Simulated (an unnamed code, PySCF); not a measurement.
C3H6Ge, SMILES `C=[CH][Ge][CH3]` (excited triplet; C–C–Ge–C torsion 0°) (charge 0, multiplicity 3). This triplet is an excited state, 1.33 eV above the relaxed singlet at the level B3LYP-D3(BJ)/def2-TZVP (PySCF).

These are frozen-core CCSD(T)/cc-pVDZ // B3LYP-D3(BJ)/def2-TZVP run with unnamed-code values and carry that method's errors.

Input for the unnamed code:
```yaml
crystal:
  periodic: [false, false, false]
  atoms:
    - { symbol: C, position_ang: [1.729099, 0.252051, -0.316162] }
    - { symbol: C, position_ang: [1.286359, -0.327049, 0.810936] }
    - { symbol: Ge, position_ang: [-0.578882, -0.609752, 1.19491] }
    - { symbol: C, position_ang: [-1.895125, 0.004546, -0.175146] }
    - { symbol: H, position_ang: [1.061702, 0.602972, -1.0948] }
    - { symbol: H, position_ang: [2.789597, 0.394281, -0.495791] }
    - { symbol: H, position_ang: [1.993281, -0.662518, 1.561495] }
    - { symbol: H, position_ang: [-1.709883, -0.531127, -1.106156] }
    - { symbol: H, position_ang: [-2.905901, -0.200533, 0.169062] }
    - { symbol: H, position_ang: [-1.77025, 1.07713, -0.324162] }
basis:
  gaussian: { orbitals: cc-pVDZ }
correlation:
  method: ccsd_t
magnetization:
  spin_polarized: true
  initial_magnetization: 2
```

Output:

```
Functional definition: HF
981 factors; integrals over basis functions are off by at most 1.2e-3 eV
mean field evaluation 1: about -59652.2104 eV, gradient 2.3e1 eV
mean field evaluation 2: about -59652.3084 eV, gradient 2.3e1 eV
mean field evaluation 4: about -59656.6863 eV, gradient 3.6e0 eV
mean field evaluation 8: about -59657.1371 eV, gradient 5.3e-1 eV
mean field evaluation 16: about -59657.1606 eV, gradient 2.8e-6 eV
mean field evaluation 32: about -59654.9180 eV, gradient 8.2e0 eV
mean field evaluation 64: about -59654.4045 eV, gradient 8.8e-3 eV
mean field evaluation 96: about -59654.2939 eV, gradient 2.5e0 eV
mean field evaluation 128: about -59652.4217 eV, gradient 2.1e-2 eV
mean field evaluation 160: about -59652.6663 eV, gradient 3.1e-3 eV
mean field -59657.16057932 eV, -2192.3602142141 hartree, gradient 1.4e-6 eV, S^2 2.161367; 3 other end points of the search recorded, 0 dependent functions left out
determinant -59657.16057932 eV, -2192.3602142141 hartree, with singles and doubles -59671.85513706 eV, -2192.9002292507 hartree
determinant -59654.40452248 eV, -2192.2589309936 hartree, with singles and doubles -59668.73720818 eV, -2192.7856474779 hartree
12 core orbitals not correlated
reference -59657.16057932 eV, -2192.3602142141 hartree; 17, 15 occupied and 70, 72 virtual orbitals, 981 factors
second order -13.13119663 eV of doubles, -0.00000000 eV of singles
cycle   1  -14.69533535 eV  change   -7.8e-4 eV  update   2.7e-3
cycle   2  -14.69652671 eV  change   -1.2e-3 eV  update   1.8e-3
cycle   3  -14.69701561 eV  change   -4.9e-4 eV  update   1.1e-3
cycle   4  -14.69696344 eV  change    5.2e-5 eV  update   3.9e-4
cycle   5  -14.69779137 eV  change   -8.3e-4 eV  update   1.3e-4
cycle   6  -14.69814051 eV  change   -3.5e-4 eV  update   5.6e-5
cycle   7  -14.69811455 eV  change    2.6e-5 eV  update   2.5e-5
cycle   8  -14.69807558 eV  change    3.9e-5 eV  update   1.2e-5
cycle   9  -14.69807727 eV  change   -1.7e-6 eV  update   4.3e-6
perturbative correction -0.52091906 eV, -0.0191434224 hartree
Total energy: -59672.37957565 eV, -2192.9195020136 hartree
```
